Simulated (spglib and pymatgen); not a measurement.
```cif
data_B4Co11Er3
_chemical_formula_sum 'Er3 Co11 B4'
_space_group_name_H-M_alt 'P6/mmm'
_space_group_IT_number 191
_space_group_name_Hall '-P 6 2'
_cell_length_a 4.99756
_cell_length_b 4.99756
_cell_length_c 9.74310
_cell_angle_alpha 90.000
_cell_angle_beta 90.000
_cell_angle_gamma 120.000
loop_
_atom_site_label
_atom_site_type_symbol
_atom_site_symmetry_multiplicity
_atom_site_Wyckoff_symbol
_atom_site_fract_x
_atom_site_fract_y
_atom_site_fract_z
_atom_site_occupancy
Er1 Er 1 a 0.00000 0.00000 0.00000 1
Er2 Er 2 e 0.00000 0.00000 0.34226 1
Co1 Co 2 c 0.33333 0.66667 0.00000 1
Co2 Co 3 g 0.50000 0.50000 0.50000 1
Co3 Co 6 i 0.50000 0.50000 0.20160 1
B1 B 4 h 0.33333 0.66667 0.34974 1
```

What layers does a cut along (110) meet, and what is the surface unit cell?

Surface mesh 8.656 Å × 9.743 Å, angle 90.0°, area 84.34 Å². The stacking repeats (up to a lateral shift) every 2.499 Å. Layers (atoms within 0.1 Å grouped), per mesh:

```csv
layer,height (Å),atoms,gap to next (Å)
1,0.00,Co6,1.25
2,1.25,B4 Co5 Er3,1.25
```

The structure is the DFT-relaxed one (GGA, GGA+U or r2SCAN) of Materials Project entry mp-1181434. Worked out with spglib and pymatgen to 0.01 Å.
